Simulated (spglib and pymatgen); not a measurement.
```cif
data_Ge3Pt6
_chemical_formula_sum 'Ge3 Pt6'
_space_group_name_H-M_alt 'P-62m'
_space_group_IT_number 189
_space_group_name_Hall 'P -6 -2'
_cell_length_a 6.74399
_cell_length_b 6.74399
_cell_length_c 3.54096
_cell_angle_alpha 90.000
_cell_angle_beta 90.000
_cell_angle_gamma 120.000
loop_
_atom_site_label
_atom_site_type_symbol
_atom_site_symmetry_multiplicity
_atom_site_Wyckoff_symbol
_atom_site_fract_x
_atom_site_fract_y
_atom_site_fract_z
_atom_site_occupancy
Ge1 Ge 2 c 0.33333 0.66667 0.00000 1
Ge2 Ge 1 b 0.00000 0.00000 0.50000 1
Pt1 Pt 3 g 0.37820 0.37820 0.50000 1
Pt2 Pt 3 f 0.00000 0.28308 0.00000 1
```

Question: How many optical modes are there at Γ, of which symmetry, and which show in IR and Raman spectra?

Answer: Point group -6m2, 9 atoms in the primitive cell, 27 modes. Γ = 2A1' + 2A2' + 7E' + A1'' + 4A2'' + 2E''. Acoustic: E' + A2''. IR active: 6E' + 3A2''. Raman active: 2A1' + 6E' + 2E''. Silent: 2A2' + A1''. (Labels as in phonopy's character tables, standard setting.)

Coordinates from mp-20061 of the Materials Project (computed, not measured). Analysis: spglib and pymatgen, 0.01 Å.
